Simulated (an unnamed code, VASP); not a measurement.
# C (Diamond) in two plane-wave programs

One calculation is typed for both programs; each brings its own data sets and cutoff. How far apart do they land? The cell comes out of the VASP series on this material, whose earlier steps may have relaxed, scaled or displaced it; both programs get it as it stands.

Program: the unnamed code. Level of theory: plane waves, with VASP 6.6.1 beside it; relaxation of cell and atoms at PBEsol with D3(BJ). Results are calculated unless marked as measured.

### Step 1. Starting point

Symmetry: Fd-3m, No. 227, cubic system. The conventional cell has a = 3.547 Å, b = 3.547 Å, c = 3.547 Å, α = 90.00°, β = 90.00°, γ = 90.00°. C has 4 C at 1.54 Å nearest.

### Step 2. VASP: relaxation of cell and atoms, PBEsol with D3(BJ)

The relaxed volume is the usual yardstick between codes: its relative difference is about their pressure difference at one cell divided by the bulk modulus.

Lines of VASP's logs that name or quote its potential files are left out.

Input file INCAR:

```
SYSTEM = C
PREC = Accurate
ENCUT = 520
EDIFF = 1E-07
NELM = 100
ISMEAR = 0
SIGMA = 0.03
LREAL = .FALSE.
ALGO = Normal
GGA = PS
IVDW = 12
NBANDS = 10
LORBIT = 11
LWAVE = .FALSE.
LCHARG = .FALSE.
KPAR = 4
IBRION = 2
NSW = 50
ISIF = 3
EDIFFG = -0.002
```

Input file POSCAR:

```
C
1.0
    0.0000000000      1.7733616075      1.7733616075
    1.7733616075      0.0000000000      1.7733616075
    1.7733616075      1.7733616075      0.0000000000
C
2
Direct
    0.7500000000      0.7500000000      0.7500000000
    0.5000000000      0.5000000000      0.5000000000
```

Input file KPOINTS:

```
Automatic mesh
0
Gamma
14 14 14
0 0 0
```

Potentials, in the order of the species: C (PBE family, release 64).

The run is started by

```
mpirun -np 4 vasp_std
```

Numbers of over 12 decimals in the logs are rounded to 6 here.

What it wrote:

```text
[banner, memory and clock lines left out]
running    4 mpi-ranks, on    1 nodes
 distrk:  each k-point on    1 cores,    4 groups
 distr:  one band on    1 cores,    1 groups

 POSCAR found type information on POSCAR C
 POSCAR found :  1 types and       2 ions
|                                                                             |
|               ----> ADVICE to this user running VASP <----                  |
|                                                                             |
|     You enforced a specific xc type in the INCAR file but a different       |
|     [... a line on the potential file left out ...]
|     I HOPE YOU KNOW WHAT YOU ARE DOING!                                     |
|                                                                             |

 LDA part: xc-table for (Slater+PW92), standard interpolation
 POSCAR, INCAR and KPOINTS ok, starting setup
 FFT: planning ... GRIDC
 FFT: planning ... GRID_SOFT
 FFT: planning ... GRID
 WAVECAR not read
 entering main loop
       N       E                     dE             d eps       ncg     rms          rms(c)
DAV:   1    -0.951223473086E+00   -0.95122E+00   -0.48229E+03  2214   0.765E+02
DAV:   2    -0.196355663675E+02   -0.18684E+02   -0.18111E+02  2796   0.128E+02
DAV:   3    -0.199446274626E+02   -0.30906E+00   -0.30860E+00  2442   0.132E+01
DAV:   4    -0.199452319814E+02   -0.60452E-03   -0.60449E-03  2248   0.652E-01
DAV:   5    -0.199452328421E+02   -0.86062E-06   -0.85995E-06  2392   0.229E-02    0.572E+00
DAV:   6    -0.194280090060E+02    0.51722E+00   -0.28490E-01  2168   0.394E+00    0.337E+00
DAV:   7    -0.192480461612E+02    0.17996E+00   -0.33721E-01  2258   0.433E+00    0.716E-01
DAV:   8    -0.192485670709E+02   -0.52091E-03   -0.69118E-03  2206   0.710E-01    0.287E-02
DAV:   9    -0.192485823111E+02   -0.15240E-04   -0.15273E-05  2546   0.375E-02    0.207E-02
DAV:  10    -0.192485899471E+02   -0.76359E-05   -0.32800E-06  2212   0.174E-02    0.421E-03
DAV:  11    -0.192485898094E+02    0.13766E-06   -0.68004E-08  2548   0.247E-03    0.463E-04
DAV:  12    -0.192485897950E+02    0.14394E-07   -0.25552E-09  1138   0.552E-04
   1 F= -.19512274E+02 E0= -.19512274E+02  d E =-.195123E+02
 curvature:   0.00 expect dE= 0.000E+00 dE for cont linesearch  0.000E+00
 trial: gam= 0.00000 g(F)=  0.400E-48 g(S)=  0.456E-07 ort = 0.000E+00 (trialstep = 0.100E+01)
 search vector abs. value=  0.457E-07
 reached required accuracy - stopping structural energy minimisation
```

From OUTCAR (step 2):

```text
ion  position               nearest neighbor table
   1  0.750  0.750  0.750-   2 1.54   2 1.54   2 1.54   2 1.54
   2  0.500  0.500  0.500-   1 1.54   1 1.54   1 1.54   1 1.54

  LATTYP: Found a face centered cubic cell.
 ALAT       =     3.5467232150

 Subroutine GETGRP returns: Found 48 space group operations
 (whereof 24 operations were pure point group operations)

The static configuration has the point symmetry T_d .
 The point group associated with its full space group is O_h .

 Found    104 irreducible k-points:

   k-points           NKPTS =    104   k-points in BZ     NKDIM =    104   number of bands    NBANDS=     10

   dimension x,y,z NGX =    20 NGY =   20 NGZ =   20
   dimension x,y,z NGXF=    40 NGYF=   40 NGZF=   40

   ENCUT  =  520.0 eV  38.22 Ry    6.18 a.u.   4.66  4.66  4.66*2*pi/ulx,y,z

   NELECT =       8.0000    total number of electrons

 k-points in reciprocal lattice and weights: Automatic mesh
   0.00000000  0.00000000  0.00000000       0.000
   0.07142857  0.00000000  0.00000000       0.003
   0.14285714  0.00000000  0.00000000       0.003
   0.21428571  0.00000000  0.00000000       0.003
   0.28571429  0.00000000  0.00000000       0.003
   0.35714286  0.00000000  0.00000000       0.003
   0.42857143  0.00000000  0.00000000       0.003
   0.50000000  0.00000000  0.00000000       0.001
   0.07142857  0.07142857  0.00000000       0.002
[...]
-0.28571429  0.42857143  0.21428571       0.009
  -0.28571429  0.50000000  0.21428571       0.004

 average (electrostatic) potential at core
       1 -45.2378       2 -45.2378

 E-fermi :  10.1114

 k-point     1 :       0.0000    0.0000    0.0000
  band No.  band energies     occupation
      1     -11.7952      2.00000
      2       9.9552      2.00000
      3       9.9552      2.00000
      4       9.9552      2.00000
      5      15.5408      0.00000
      6      15.5408      0.00000
      7      15.5408      0.00000
      8      23.7106      0.00000
      9      29.1315      0.00000
    ...

 k-point     2 :       0.0714    0.0000    0.0000
  band No.  band energies     occupation
      1     -11.6517      2.00000
      2       9.0016      2.00000
      3       9.7050      2.00000
      4       9.7050      2.00000
      5      15.8677      0.00000
      6      15.8677      0.00000
      7      16.1169      0.00000
      8      23.8153      0.00000
      9      29.3778      0.00000
    ...

 k-point     3 :       0.1429    0.0000    0.0000
  band No.  band energies     occupation
      1     -11.2228      2.00000
      2       6.9220      2.00000
      3       9.1251      2.00000
      4       9.1251      2.00000
      5      16.6296      0.00000
      6      16.6296      0.00000
      7      17.1171      0.00000
      8      24.1170      0.00000
      9      29.9514      0.00000
    ...

 Edisp (eV)   -0.26368

  Total       0.00079     0.00079     0.00079    -0.00000     0.00000    -0.00000
  in kB       0.11398     0.11398     0.11398    -0.00000     0.00000    -0.00000
  external pressure =        0.11 kB  Pullay stress =        0.00 kB

  energy-cutoff  :      520.00
  volume of cell :       11.15
      direct lattice vectors                 reciprocal lattice vectors
     0.000000000  1.773361608  1.773361608    -0.281950392  0.281950392  0.281950392
     1.773361608  0.000000000  1.773361608     0.281950392 -0.281950392  0.281950392
     1.773361608  1.773361608  0.000000000     0.281950392  0.281950392 -0.281950392

 POSITION                                       TOTAL-FORCE (eV/Angst)
 -----------------------------------------------------------------------------------
      2.66004      2.66004      2.66004         0.000000     -0.000000     -0.000000
      1.77336      1.77336      1.77336        -0.000000      0.000000      0.000000
 -----------------------------------------------------------------------------------
    total drift:                                0.000000     -0.000000      0.000000

  FREE ENERGIE OF THE ION-ELECTRON SYSTEM (eV)
  ---------------------------------------------------
  free  energy   TOTEN  =       -19.5122741353 eV

  energy  without entropy=      -19.5122741353  energy(sigma->0) =      -19.51227414

 reached required accuracy - stopping structural energy minimisation

 total charge
# of ion       s       p       d       tot
------------------------------------------
    1        0.827   1.760   0.000   2.587
    2        0.827   1.760   0.000   2.587
--------------------------------------------------
tot          1.653   3.520   0.000   5.174

[... 3 further parts left out ...]
```

CONTCAR:

```
C
   1.00000000000000
     0.0000000000000000    1.7733616075000000    1.7733616075000000
     1.7733616075000000    0.0000000000000000    1.7733616075000000
     1.7733616075000000    1.7733616075000000    0.0000000000000000
  C
     2
Direct
     0.7500000000000000    0.7500000000000000    0.7500000000000000
     0.5000000000000000    0.5000000000000000    0.5000000000000000
```

The run keeps the 48 symmetry operations of its start, so it cannot find a distortion of lower symmetry.

### Step 3. The unnamed code: relaxation of cell and atoms, PBEsol with D3(BJ)

The unnamed code runs on its default PAW (the set named soft_2) files.

The same cell, functional, mesh and smearing now go to the unnamed code, which takes its cutoff from its data sets.

Input file input.yaml:

```yaml
crystal:
  lattice:
    - [0.0, 1.7733616075, 1.7733616075]
    - [1.7733616075, 0.0, 1.7733616075]
    - [1.7733616075, 1.7733616075, 0.0]
  atoms:
    - { symbol: C, position: [0.75, 0.75, 0.75] }
    - { symbol: C, position: [0.5, 0.5, 0.5] }
hamiltonian:
  xc: pbesol
  pseudopotentials: { kind: paw }
  dispersion: d3bj
kpoints:
  mp_grid: { grid: [14, 14, 14] }
scf:
  occupations: { method: gaussian, width: 0.03 }
relax:
  f_tol: 0.01
  max_steps: 60
  cell: { stress_tol: 0.05 }
output:
  forces: true
  stress: true
```

The run is started by

```
dft run input.yaml --threads 4 --pin off --max-ram 9216MiB --backend cpu --events-out ev --progress --plain --runs-dir out
```

What it wrote:

```text
Engine: dft, aarch64-unknown-linux-gnu
Pseudopotentials: kind: paw
Pseudopotential: C, paw, valence charge 4, recommended cutoff 420 eV (normal), C.paw
Functional definition: PBEsol
  exchange = pbesol_x
  correlation = pbesol_c
Crystal: 2 atoms, lattice volume = 11.154 Å³
Basis set: ecut = 420 eV, 229 PW (Γ), exchange–correlation on 36×36×36 points (8 copies of the dense FFT grid, shifted against one another)
Bands: 8, of which v1, the nominal top of the filled ones, is band 4 counted from 1 (3 counted from 0)
Symmetry: 48 space group operations
Space group: Fd-3m (ITA 227), of the structure as read, at distance tolerance 2.2e-5 Å
k-points: 104 of 2744
Non-local potential: C, projectors of the file, l = 0: 2, l = 1: 2, l = 2: 1
PAW form: soft (Blöchl's): semilocal exchange-correlation on the pseudo side does not see the compensation charge
PAW frozen core: C, regenerated for the run's functional, and the local potential with it (the file was generated under x = pbe(κ = 0.804, μ = 0.219515), c = pbe(β = 0.066725))
PAW one-centre angular grid: C, 110 points (default); XC on 64 Gauss nodes
Initial density: superposition of atomic densities (neutral atoms: chi_scale 0, normalization atom), corrected by the library's trained network
Initial wavefunctions: pseudopotential atomic-orbital guess
Functional: x = pbesol(κ = 0.804, μ = 0.123457), c = pbesol(β = 0.046)
SCF iter   1: F=—  HF=-493.600037 eV  |F-HF|=—  |Δ(HF+E_count)|=         —  Δρ=5.94e-3  dr2=3.15e-3  ethr=1.77e-3  ⟨swp⟩=4.8  Hψ=5382  notcnv=0
preconditioner: auto → none  [insulator: Δε(μ)=4.022 eV  Ē_g=19.828 eV  σ=0.030 eV  W_gap=1.00  n_scr=0 (ndim 8)  ℏωp=31.4 eV  f_vac=0.000  D(μ)=0.00/eV (n_scr^D=0)  ε∞_Penn≈3.5]
SCF iter   2: F=—  HF=-493.599236 eV  |F-HF|=—  |Δ(HF+E_count)|=   8.00e-4  Δρ=2.38e-3  dr2=5.03e-4  ethr=3.94e-5  ⟨swp⟩=1.4  Hψ=1728  notcnv=0
SCF iter   3: F=—  HF=-493.599134 eV  |F-HF|=—  |Δ(HF+E_count)|=   1.03e-4  Δρ=2.15e-4  dr2=2.33e-6  ethr=6.29e-6  ⟨swp⟩=2.0  Hψ=1248  notcnv=0
SCF iter   4: F=—  HF=-493.599136 eV  |F-HF|=—  |Δ(HF+E_count)|=   1.98e-6  Δρ=3.23e-5  dr2=7.02e-8  ethr=2.91e-8  ⟨swp⟩=2.0  Hψ=1248  notcnv=0
iter 5 did not close the SCF: its close was put off for the readings that it lacked (scf_convergence_deferred on its scf_iter line)
SCF iter   5: F=-493.599136 eV  HF=-493.599136 eV  |F-HF|=8.46e-11  |Δ(HF+E_count)|=   2.65e-8  Δρ=3.88e-6  dr2=5.43e-10  ethr=8.77e-10  ⟨swp⟩=2.0  Hψ=1250  notcnv=0
SCF iter   6: F=-493.599136 eV  HF=-493.599136 eV  |F-HF|=0.00e0  |Δ(HF+E_count)|=  2.90e-11  Δρ=3.71e-8  dr2=3.21e-14  ethr=6.79e-12  ⟨swp⟩=1.0  Hψ=2436  notcnv=0
SCF 1 converged in 6 iterations: F = -493.599136 eV  dr2 = 3.21e-14
  greatest PAW one-centre occupation: 0.644 electrons in one spin orbital (limit 2), on the C atom at site 1 (counted from 0), in its partial waves of l = 0
relax step   1: F+E_penalty+E_count = -493.59913551 eV  Δ(F+E_penalty+E_count) = +0.000e0 eV  max|allowed force component| = 3.701e-17 eV/Å  Δτ_max = 0.0000 Å  P = -1.123 GPa  Ω = 11.154 Å³  (6 SCF iters, dr2 threshold 1.00e-7 eV, accepted)
[...]
relax step   2: F+E_penalty+E_count = -493.59932271 eV  Δ(F+E_penalty+E_count) = -1.872e-4 eV  max|allowed force component| = 1.261e-16 eV/Å  Δτ_max = 0.0000 Å  P = -0.435 GPa  Ω = 11.137 Å³  energy of the carried Pulay correction = +1.068e-4 eV  (6 SCF iters, dr2 threshold 2.00e-7 eV, accepted)
[...]
relax step   3: F+E_penalty+E_count = -493.59940416 eV  Δ(F+E_penalty+E_count) = -8.144e-5 eV  max|allowed force component| = 3.701e-17 eV/Å  Δτ_max = 0.0000 Å  P = +0.001 GPa  Ω = 11.127 Å³  energy of the carried Pulay correction = +1.742e-4 eV  (6 SCF iters, dr2 threshold 2.00e-7 eV, accepted)
[...]
relax step   4: F+E_penalty+E_count = -493.59919157 eV  Δ(F+E_penalty+E_count) = +2.126e-4 eV  max|allowed force component| = 1.388e-17 eV/Å  Δτ_max = 0.0000 Å  P = -0.028 GPa  Ω = 11.127 Å³  stress off target by 2.83e-2 GPa  SCF on the basis re-selected at this cell (its energy is not comparable with the rows above)  (7 SCF iters)
basis re-selected at this cell: Δ(F+E_penalty+E_count) = +2.126e-4 eV, ΔP = -0.030 GPa vs the last step (what re-selecting the basis moved, of the pressure what is left beyond the Pulay correction that the steps carried, after the strain that the cell walked since its last selection, with what the two solves' SCF thresholds leave and, on support functions, any second-order correction that the steps lacked; it is no m [...]
SCF converged after 7 iterations
Free energy (F): -493.599192 eV
Harris-Foulkes:  -493.599192 eV  (|F-HF|=1.14e-13)
Internal energy: -493.599192 eV  (E = F + TS)
E sigma→0 (E₀):  -493.599192 eV
Fermi energy:    15.667700 eV
--- Per-component energies (eV) ---
  E_band       = 36.127806
  E_kinetic    = 185.266073
  E_local      = -120.245939  (includes V_loc(G=0)·N_el)
  E_nonlocal   = 53.618736
  E_hartree    = 26.044388
  E_xc         = -97.074041
  E_vxc        = -120.896159  (∫ρ·V_xc dr)
  E_paw        = -190.778847  (= ΣΔE_a)
  E_vpaw       = -13.703697  (= ΣTr[D̂ρ^β])
  E_aug_tail   = 0.000016  (compensation charges beyond the density's cutoff)
  E_ewald      = -350.207383
  E_disp       = -0.264395  (pairwise vdW)
  E_core_change = 0.042201  (= ΣΔE_core)
  E_smearing   = -0.000000  (= −TS)
  E_closure    = 0.000000  (closes the sum)
  Σ components = -493.599192   (vs F -493.599192, Δ=0.00e0)
--- Forces (eV/Å), atoms counted from 1 ---
  atom   1  C     -0.00000000    -0.00000000    -0.00000000
  atom   2  C     -0.00000000     0.00000000     0.00000000
  max |Σ_I F_I| component: 5.55e-17 eV/Å
--- Stress (GPa, compression-positive) ---
       -0.028307      -0.000000      -0.000000
       -0.000000      -0.028307      -0.000000
       -0.000000      -0.000000      -0.028307
  P = ⅓ Tr σ = -0.0283 GPa (-0.283 kbar)
--- Relaxed structure (3 steps of the walk, 3 accepted, 1 SCFs on fresh bases) ---
  F+E_penalty+E_count = -493.59919157 eV   max|allowed force component| = 1.388e-17 eV/Å   (the final SCF, on the basis selected at the relaxed cell)
  cell:  # Å, volume = 11.1268 Å³
    - [0, 1.771933, 1.771933]
    - [1.771933, 0, 1.771933]
    - [1.771933, 1.771933, 0]
  atoms:
    - { symbol: C, position: [0.75, 0.75, 0.75] }
    - { symbol: C, position: [0.5, 0.5, 0.5] }
```

Elapsed: 3.8 s, on 4 threads of Arm Neoverse V2, shared host; peak memory 0.3 GiB; 2.9 s of CPU time.

### Step 4. Comparison

Known differences besides the PAW data sets themselves: both relaxations stop at a tolerance, which leaves soft axes loose, and VASP keeps its plane-wave basis; the cutoff is 420 eV in the unnamed code and 520 eV in VASP; the unnamed code makes its cores anew for this functional, VASP keeps those of its PBE data sets; VASP leaves aspherical gradient terms in its spheres out (LASPH is not set), the unnamed code keeps them; the unnamed code adds a Pulay correction to the stress that steers its cell, VASP none. Total energies have different zeros and are not compared.

The two programs side by side:

```tsv
quantity	unnamed code	VASP	difference
volume (Å³)	11.13	11.15	-0.24 %
edge a after relaxation, in the typed setting (Å)	2.506	2.508	-0.08 %
```

The walks stopped with -0.03 GPa left in the unnamed code and 0.01 GPa in VASP; each walk ends within a tolerance, so the volume difference is uncertain by about these residues over the bulk modulus, most in soft cells.

### Step 5. Results

```json
{
  "difference in volume (relaxation of cell and atoms, PBEsol with D3(BJ))": "-0.24 %"
}
```

**Reading.** The difference in volume is -0.24 % (relaxation of cell and atoms, PBEsol with D3(BJ)), within the 1.2 % picked in this series as the mark of a large difference, as far as the stopping tolerances let one tell. Differences of this kind measure data sets and numerical settings, not the functional's error against experiment.

[Lines on the potential files, build, host, timing and source positions are cut from VASP's logs without a mark.]

[Logs are printed without paths, hosts, clocks, repeated set-up lines and the standing remarks that a program may print on its own settings, such as how far it seeks lower states.]

[Hosts, paths, dates, database ids (printed as entryN), source tags and the programs' standing remarks are cut or masked in the printed files.]
